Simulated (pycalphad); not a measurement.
Source of the numbers: pycalphad with the COST 507 light-alloy database (1999); pressure 1 atm. No gas phase is included, though pure Al would boil below 3050 K. The database dates from 1999; later assessments differ in places, in temperatures and in the compounds included. Diffusion is slow at the low end, where real alloys seldom reach equilibrium.

Q: How does the equilibrium phase assembly of W-1.764Al (wt.%) change on cooling from 3050 K to 500 K?

A: 
```tsv
T (K)	phases above	phases below
1925.7	BCC_A2 + LIQUID	AL2W + BCC_A2
1828.7	AL2W + BCC_A2	BCC_A2
1251.0	BCC_A2	AL4W + BCC_A2
```
Changes were sought between steps of 75 K, so a narrower field can be missed. At the top of the range, 3050 K, the alloy is not yet fully liquid: it holds BCC_A2 + LIQUID.

Database names, with the compositions (at.%) that they take in these runs: AL2W: Al 67 W 33; AL4W: Al 80 W 20. BCC_A2 is bcc.
